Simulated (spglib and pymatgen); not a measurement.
Simulated powder pattern, Cu Kα1, λ = 1.54056 Å (kinematic, ideal powder, no thermal factors, no anomalous dispersion; the 14 strongest lines at most, above 1 %, up to 2θ = 90°):

```csv
2θ (°),I/Imax (%)
37.88,7.1
37.95,16
41.51,31
43.41,52
43.46,100
57.44,9.2
57.49,20
68.46,18
68.59,8.9
77.04,8.0
77.08,16
83.34,14
83.46,7.0
84.75,12
```

Task: Which structure gives this pattern?
A. Zr3N4, Pnma (No. 62), a = 9.8018 Å, b = 3.2836 Å, c = 10.8241 Å, α = β = γ = 90.00°
B. AlN, F-43m (No. 216), a = b = c = 4.3680 Å, α = β = γ = 90.00°
C. Si3N4, P31c (No. 159), a = b = 7.7522 Å, c = 5.6189 Å, α = β = 90.00°, γ = 120.00°
D. Fe2N, Pbcn (No. 60), a = 4.3474 Å, b = 5.4684 Å, c = 4.7463 Å, α = β = γ = 90.00°

Result: D, Fe2N, Pbcn (No. 60), a = 4.3474 Å, b = 5.4684 Å, c = 4.7463 Å, α = β = γ = 90.00°

Other candidates: Zr3N4, DFT-relaxed, Materials Project mp-277; AlN, DFT-relaxed, Materials Project mp-1700; Si3N4, DFT-relaxed, Materials Project mp-2245.

Structure: Materials Project mp-21476, relaxed with DFT. (spglib and pymatgen; tolerance 0.01 Å.)
